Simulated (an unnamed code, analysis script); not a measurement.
# Calculated records

SrFe2As2: which texture of moments is lowest. It takes space group Fmmm (No. 69, orthorhombic). The conventional cell has a = 5.518 Å, b = 5.578 Å, c = 12.296 Å, α = 90.00°, β = 90.00°, γ = 90.00°. Nearest to Sr lie 8 As at 3.24 to 3.27 Å. Nearest to Fe lie 4 As at 2.39 Å. As has 4 Fe at 2.39 Å and 4 Sr at 3.24 to 3.27 Å nearest. Farther neighbours are not listed. The calculation used PBEsol, PAW set soft_1 (files made for PBE); spinors, patterns of moment directions started one by one (and 2 further levels or steps) in the unnamed code and analysis script 1, with cutoff 420 eV, 7×8×8 k-mesh, Fermi-Dirac occupations, smearing width 0.05 eV, patterns started 6 in one of its runs. The lowest state found is antiferromagnetic and the mean cosine between nearest magnetic neighbours there is 0.0. The net moment of the lowest state is 0 μB a cell. The mean moment in the lowest state is 1.91 μB. The lowest state found is antiferromagnetic, reached from the start «collinear +-+-», 18.4 meV a magnetic atom under the next one (antiferromagnetic). 4 of the 6 converged starts end within 0.1 meV of the lowest. Without spin–orbit coupling only the angles between moments count. Only the listed patterns were tried. In doubt: the program's search for lower states was switched off, so a lower magnetic state than those reached may exist.

Wall times in the study that this comes from, which may hold more runs than are used here (unnamed code, SrFe2As2, 10 atoms, cutoff 420 eV), on shared hosts:

| run | level | k-mesh | hardware | runs | wall time |
| --- | --- | --- | --- | --- | --- |
| SCF | PBEsol, spin-polarised | 4×6×6 | 2 threads of Arm Neoverse V1 | 1 | 12 min |
| SCF, from a saved state | PBEsol, spin-polarised | 7×8×8 | 4 threads of Arm Neoverse V1 | 1 | 61 s |
| SCF | PBEsol, noncollinear | 7×8×8 | 2 threads of Arm Neoverse V1 | 6 | 11 to 41 min each |

Each time is that of one step. Some steps read the files of earlier runs, which need not all be listed here.

[Hosts, paths, dates, database ids (printed as entryN), source tags and the programs' standing remarks are cut or masked in the printed files.]
